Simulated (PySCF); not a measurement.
Computed IR spectrum (relative IR intensity) of a molecule C3H7BO2. Geometry: B3LYP-D3(BJ)/def2-SVP. Other conformers were not sampled. These are B3LYP-D3(BJ)/def2-SVP in PySCF values and carry that method's errors. Harmonic, unscaled wavenumbers; measured fundamentals usually lie a few per cent lower.

Lines under 2 % of the strongest are left out, and lines within 2 cm⁻¹ are merged.

ν (cm⁻¹): 459 (vw), 937 (vw), 959 (w), 981 (m), 1079 (m), 1135 (w), 1167 (w), 1222 (w), 1362 (w), 1415 (w), 1446 (s), 1495 (vw), 1575 (vs), 3015 (w), 3045 (w), 3102 (w), 3105 (w), 3135 (vw) (against the strongest line: vs over 80 %, s over 45 %, m over 15 %, w over 4 %, vw less)

**Question.** Identify the compound among the candidates.
A. COB1CCO1
B. C[C@@H]1COB1O
C. C=COB(C)O
D. OB1CCOC1

**Answer.** A, COB1CCO1
